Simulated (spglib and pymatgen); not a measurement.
Simulated powder pattern, Cu Kα1, λ = 1.54056 Å (kinematic, ideal powder, no thermal factors, no anomalous dispersion; the 14 strongest lines at most, above 1 %, up to 2θ = 90°):

```tsv
2θ (°)	I/Imax (%)
26.08	7.4
32.51	16
35.13	35
39.56	19
42.14	100
46.64	45
53.64	6.1
62.77	18
68.10	14
73.78	9.1
78.05	14
79.00	5.9
81.72	8.3
83.42	25
```

**Question.** To which candidate does the pattern belong?
(A) ZnGeP2, I-42d (No. 122), a = b = 5.4425 Å, c = 10.7295 Å, α = β = γ = 90.00°
(B) YZnPd, P-62m (No. 189), a = b = 7.2446 Å, c = 3.8719 Å, α = β = 90.00°, γ = 120.00°
(C) K4ZnP2, R-3m, hexagonal axes (No. 166), a = b = 5.6362 Å, c = 26.0891 Å, α = β = 90.00°, γ = 120.00°
(D) ZnPPd5, P4/mmm (No. 123), a = b = 3.8913 Å, c = 6.8287 Å, α = β = γ = 90.00°

**Answer.** D, ZnPPd5, P4/mmm (No. 123), a = b = 3.8913 Å, c = 6.8287 Å, α = β = γ = 90.00°

Other candidates: K4ZnP2, DFT-relaxed, Materials Project mp-11719; YZnPd, DFT-relaxed, Materials Project mp-1078813; ZnGeP2, DFT-relaxed, Materials Project mp-4524.

Coordinates from mp-1025258 of the Materials Project (computed, not measured). Worked out with spglib and pymatgen to 0.01 Å.
